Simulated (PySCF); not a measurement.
Precursor series Sc F-NH2. Isolated molecules, 0 K electronic values unless said otherwise. One relaxed conformer stands for each flexible species; it need not be the lowest.

The charge on the central atom (Mulliken) from two functionals at the same geometries (BP86-D3(BJ)/def2-SVP), both in PySCF: PBE-D3(BJ)/def2-TZVP and B3LYP-D3(BJ)/def2-TZVP. B3LYP has the VWN-RPA correlation part, as in Gaussian. 

```
species                                PBE-D3(BJ)/def2-TZVP (e)  B3LYP-D3(BJ)/def2-TZVP (e)
-------------------------------------  ------------------------  --------------------------
0 of 3 F replaced by NH2 ([Sc(F)3])                        1.36                        1.50
1 of 3 F replaced by NH2                                   1.29                        1.42
2 of 3 F replaced by NH2                                   1.25                        1.38
3 of 3 F replaced by NH2 ([Sc(NH2)3])                      1.23                        1.36
```

Over these rows, drawn at random from the members with no instability flagged (it was tested for open shells, ions and some series alone), PBE minus B3LYP-D3(BJ): mean -0.13 e, from -0.14 e to -0.13 e.
